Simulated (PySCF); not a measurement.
Gas-phase reaction: 3 GaH3 + C3H4 (propyne) + 3 CH3NH2 ⇌ 3 Ga(CH3)2NH2 + 2 H2

Computed with PySCF and rigid-rotor harmonic-oscillator thermochemistry at 1 bar. † marks an energy on the PBE0/def2-TZVP geometry and frequencies; other levels use their own. CCSD(T) freezes the core. 6-31G* has spherical d functions here. All species are closed-shell singlets. B3LYP is the form with VWN-RPA correlation. Ga: all electrons, no relativistic terms. Methyl groups turn as free rotors in Ga(CH3)2NH2. GaH3, Ga(CH3)2NH2: computed as isolated molecules; such fragments, hydroxides, amides, oligomers or adducts are transient or little studied in the gas. CCSD(T) isn't extrapolated to the basis-set limit. The harmonic model lacks anharmonicity and excited electronic states, which grow with temperature; levels with a mode under 35 cm⁻¹ are left out. Internal rotation in CH3NH2 is treated as a harmonic vibration of one conformer, which makes the entropy rough.

| level | ΔE electronic, kJ | ΔH°(298 K), kJ | ΔS°(298 K), J/K | ΔG°(1000 K), kJ |
|---|---|---|---|---|
| B3LYP/6-31G* | -645 | -621 | -288 | -359 |
| BLYP/def2-TZVP† | -643 | -624 | -295 | -356 |
| CCSD(T)/def2-SVP† | -659 | -640 | -295 | -372 |
| HF/def2-TZVP† | -568 | -549 | -295 | -281 |
| M06-2X/def2-TZVP† | -780 | -761 | -295 | -493 |
| ωB97M-V/def2-TZVP† | -711 | -692 | -295 | -425 |
ΔH° is lowest at M06-2X/def2-TZVP† and highest at HF/def2-TZVP†. No reference value is set beside these.
